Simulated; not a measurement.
Unnamed-code run on MoS₂ (P3m1, 6 atoms in the cell): self-consistent single point.

Level of theory: PBE (plane waves, PAW; the unnamed code).

```
CELL_PARAMETERS angstrom
      1.57210    -2.72296     0.00000
      1.57210     2.72296     0.00000
      0.00000     0.00000    12.23850
ATOMIC_POSITIONS crystal
  Mo 0.33333 0.66667 0.25409
  Mo 0.66667 0.33333 0.75000
  S  0.33333 0.66667 0.87900
  S  0.66667 0.33333 0.37900
  S  0.66667 0.33333 0.12100
  S  0.33333 0.66667 0.62100
```

Reference input (self-consistent single point, DFT, PBE, plane waves, default PAW files): basis.ecutwfc = 30.9 Ry; kpoints.mp_grid.grid = 9 9 2; hamiltonian.xc = pbe; hamiltonian.pseudopotentials = {kind: paw} (the program's default PAW files); scf.occupations.method = fermi_dirac; scf.occupations.width = 0.0007 Ry. This run's input differs from it in these lines:

Input for the unnamed code:
```diff
@@ -13,3 +13,3 @@
 basis:
-  ecutwfc: 30.9 Ry
+  ecutwfc: 18.4 Ry
 kpoints:
```

Output, abridged:

```
SCF iter   1: F=—  HF=-13524.034395 eV  |F-HF|=—  |Δ(HF+E_count)|=         —  Δρ=1.32e-2  dr2=9.56e-2  ethr=1.77e-3  ⟨swp⟩=6.6  Hψ=3309  notcnv=0
all-band conjugate gradients solve this SCF's bands
preconditioner: auto → Resta (q_TF=auto, 2.428 Å⁻¹)
SCF iter   2: F=—  HF=-13524.029566 eV  |F-HF|=—  |Δ(HF+E_count)|=   4.83e-3  Δρ=6.55e-3  dr2=1.98e-2  ethr=1.84e-4  ⟨swp⟩=3.0  Hψ=1679  notcnv=0  defer=37
   [... lines left out ...]
SCF iter   5: F=—  HF=-13524.033321 eV  |F-HF|=—  |Δ(HF+E_count)|=   4.41e-5  Δρ=1.06e-4  dr2=3.55e-5  ethr=1.86e-7  ⟨swp⟩=2.0  Hψ=1069  notcnv=0  defer=37
SCF iter   6: F=—  HF=-13524.033320 eV  |F-HF|=—  |Δ(HF+E_count)|=   1.06e-6  Δρ=3.10e-5  dr2=1.68e-6  ethr=6.82e-8  ⟨swp⟩=2.0  Hψ=870  notcnv=0  defer=37
SCF iter   7: F=—  HF=-13524.033320 eV  |F-HF|=—  |Δ(HF+E_count)|=   3.82e-8  Δρ=1.81e-5  dr2=8.13e-7  ethr=3.23e-9  ⟨swp⟩=2.0  Hψ=1114  notcnv=0  defer=37
SCF iter   8: F=-13524.033320 eV  HF=-13524.033320 eV  |F-HF|=9.13e-9  |Δ(HF+E_count)|=   7.46e-8  Δρ=4.53e-6  dr2=3.27e-8  ethr=1.92e-10  ⟨swp⟩=7.2  Hψ=3246  notcnv=0
SCF 1 converged in 8 iterations: F = -13524.033320 eV  dr2 = 3.27e-8
Free energy (F): -13524.033320 eV
Internal energy: -13524.033320 eV  (E = F + TS)
E sigma→0 (E₀):  -13524.033320 eV
Fermi energy:    11.696943 eV
--- Forces (eV/Å), atoms counted from 1 ---
  atom   1  Mo    -0.00000000    -0.00000000    -1.47549440
  atom   2  Mo     0.00000000     0.00000000     0.01189242
  atom   3  S     -0.00000000     0.00000000    -0.10578360
  atom   4  S      0.00000000     0.00000000     0.66379058
  atom   5  S      0.00000000    -0.00000000     0.79544464
  atom   6  S      0.00000000     0.00000000     0.11014435
--- Stress (GPa, compression-positive) ---
        4.083905      -0.000000       0.000000
        0.000000       4.083905       0.000000
        0.000000       0.000000       2.655899
  P = ⅓ Tr σ = 3.6079 GPa (36.079 kbar)
  The stress holds the Pulay correction. Without it, at fixed plane waves, as pw.x and ABINIT print it: P = -10.4181 GPa
```

The run converged in 8 iterations. Against the reference run the free energy rises by 236 meV/atom, the pressure goes from 3.28 to 3.61 GPa, the largest force goes from 1.495 to 1.475 eV/Å and the gap on the mesh goes from 0.895 to 0.884 eV.

The starting cell has typed, rounded lattice constants, without a prior relaxation at this level. Its lattice was rescaled by up to half a per cent. One atom was moved a little off its site on purpose. Forces in this geometry exceed 1 eV/Å. The unnamed code's pressure includes its estimate of the finite-basis (Pulay) stress. Without the estimate this run gives -10.42 GPa. The cutoff lies below the one recommended for these files.
